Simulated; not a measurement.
NaH+, multiplicity 2 (lowest of 2S+1 = 2, 4 at CCSD(T)/def2-TZVPP on PBE0 minima; our sources give no spin for the ground state, which may be another), most abundant isotopes (1.0078 and 22.9898 u). Constants from fifth-degree fits in 1/R to seven points on the lowest solution found; no spin–orbit coupling, no relativity up to Kr; ω_e x_e and α_e move by some per cent with the fit.

Correlated levels freeze the inner cores; with def2 sets outer-core shells near the valence are correlated too.

The values were computed with an electronic-structure code (Gaussian basis) for Hartree–Fock, density functionals and correlated methods. Each number belongs to the level named beside it.

```json
[
 {"level": "PBE/def2-TZVPP", "r_e (Å)": "2.6281", "ω_e (cm⁻¹)": "312.2", "ω_e x_e (cm⁻¹)": "29.3", "α_e (cm⁻¹)": "0.292"},
 {"level": "CCSD(T)/def2-QZVPP", "r_e (Å)": "2.6189", "ω_e (cm⁻¹)": "291.5", "ω_e x_e (cm⁻¹)": "11.5", "α_e (cm⁻¹)": "0.188"}
]
```

Question: Predict ω_e, ω_e x_e, B_e and the fall in zero-point energy on putting deuterium (2.014102 u) for H, at CCSD(T)/def2-QZVPP.

Answer: 
The curve stays; ρ = √(μ_H/μ_D) = √(0.96550/1.85186) = 0.72206. ω_e scales with ρ: 210 cm⁻¹; ω_e x_e and B_e with ρ²: 5.98 and 1.327 cm⁻¹. The zero-point energy falls by 39 cm⁻¹, by which D₀ of the deuteride is larger.

The program is a code for electronic structure.
